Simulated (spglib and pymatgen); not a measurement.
Y(Re₂Si)₂ in P4₂/mnm

```cif
data_Re8Si4Y2
_chemical_formula_sum 'Y2 Si4 Re8'
_space_group_name_H-M_alt 'P42/mnm'
_space_group_IT_number 136
_space_group_name_Hall '-P 4n 2n'
_cell_length_a 7.36529
_cell_length_b 7.36529
_cell_length_c 4.13320
_cell_angle_alpha 90.000
_cell_angle_beta 90.000
_cell_angle_gamma 90.000
loop_
_atom_site_label
_atom_site_type_symbol
_atom_site_symmetry_multiplicity
_atom_site_Wyckoff_symbol
_atom_site_fract_x
_atom_site_fract_y
_atom_site_fract_z
_atom_site_occupancy
Y1 Y 2 b 0.00000 0.00000 0.50000 1
Si1 Si 4 g 0.29038 0.29038 0.50000 1
Re1 Re 8 i 0.09378 0.34247 0.00000 1
```

Decompose the zone-centre vibrations into irreducible representations and say which are IR or Raman active.

Point group 4/mmm, 14 atoms in the primitive cell, 42 modes. Γ = 3A1g + 3A2g + 3B1g + 3B2g + 3Eg + A1u + 3A2u + 3B1u + B2u + 8Eu. Acoustic: A2u + Eu. IR active: 2A2u + 7Eu. Raman active: 3A1g + 3B1g + 3B2g + 3Eg. Silent: 3A2g + A1u + 3B1u + B2u. (Labels as in phonopy's character tables, standard setting.)

Structure: Materials Project mp-9906, relaxed with DFT. Analysis: spglib and pymatgen, 0.01 Å.
